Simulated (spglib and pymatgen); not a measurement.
## Mn₇PbO₁₂: one structure

Space group Im-3 (No. 204); a = 7.5693 Å, b = 7.5693 Å, c = 7.5693 Å, α = 90.00°, β = 90.00°, γ = 90.00°

| atom | site | symmetry | x | y | z |
|---|---|---|---|---|---|
| Mn | 6b | mmm.. | 0.0000 | 0.0000 | 0.5000 |
| Mn | 8c | .-3. | 0.2500 | 0.2500 | 0.2500 |
| Pb | 2a | m-3. | 0.0000 | 0.0000 | 0.0000 |
| O | 24g | m.. | 0.0000 | 0.1816 | 0.3128 |

Problem. Which lines does a powder of this crystal give with Ag Kα radiation (λ = 0.560885 Å)?

Solution. Simulated powder pattern, Ag Kα, λ = 0.560885 Å (kinematic, ideal powder, no thermal factors, no anomalous dispersion; the 30 strongest lines at most, above 1 %, up to 2θ = 30°):

```csv
2θ (°),d (Å),I/Imax (%),hkl
6.01,5.352,31,(110)
8.50,3.785,5.7,(200)
10.41,3.090,17,(211)
12.03,2.676,100,(220)
13.46,2.394,20,(310)+(301)
14.75,2.185,7.7,(222)
15.94,2.023,23,(321)+(312)
17.05,1.892,28,(400)
18.09,1.784,6.3,(411)+(330)
19.07,1.693,2.7,(420)+(402)
20.02,1.614,2.2,(332)
20.92,1.545,57,(422)
21.78,1.484,11,(413)+(431)
23.42,1.382,4.4,(512)+(521)
24.20,1.338,16,(440)
24.95,1.298,5.4,(503)+(433)
25.69,1.262,3.9,(442)+(600)
26.40,1.228,8.4,(532)+(611)
27.10,1.197,20,(602)+(620)
27.79,1.168,2.9,(514)+(541)
28.45,1.141,1.1,(622)
29.11,1.116,3.9,(631)+(613)
29.75,1.093,5.3,(444)
```

Coordinates from mp-1105431 of the Materials Project (computed, not measured). By spglib and pymatgen, symprec 0.01 Å.
